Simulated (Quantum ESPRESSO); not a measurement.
Field gradients of LiCaH3 from a PBE PAW density (pw.x of a modified build of Quantum ESPRESSO, JTH datasets) with the all-electron reconstruction of Petrilli and co-workers, 30 Ha, k-mesh 5×5×5 through Γ:

```
CELL_PARAMETERS angstrom
      2.60557     1.50432     4.14244
     -2.60557     1.50432     4.14244
      0.00000    -3.00865     4.14244
ATOMIC_POSITIONS crystal
  Li 0.00000 0.00000 0.00000
  Li 0.50000 0.50000 0.50000
  Ca 0.25000 0.25000 0.25000
  Ca 0.75000 0.75000 0.75000
  H  0.69075 0.80925 0.25000
  H  0.30925 0.19075 0.75000
  H  0.25000 0.69075 0.80925
  H  0.75000 0.30925 0.19075
  H  0.80925 0.25000 0.69075
  H  0.19075 0.75000 0.30925
```
The cell was made here from a computed Materials Project entry: H5 and its equivalents moved by 0.04 Å along (-1.00, 0.00, 0.00), space group kept. The parent is LiCaH3 in R-3c; whether this form has been observed was not checked. Stability against distortions was not tested.

Vzz is the sum of three terms, each taken along its main axis: the smooth valence density, the ions (nucleus and frozen core) with the augmentation charges of all other spheres, and the all-electron minus smooth density in the atom's own sphere. The split hangs on the datasets.  Cores are frozen. Ca had no test against all-electron runs.

```csv
site,smooth valence density,ions and other spheres,own sphere,Vzz (a.u.)
"Ca (atoms 3, 4)",0.003,-0.005,[?],[?]
```

Fill in the missing entries.


- Ca (atoms 3, 4), own sphere: 0.103
- Ca (atoms 3, 4), Vzz (a.u.): 0.101
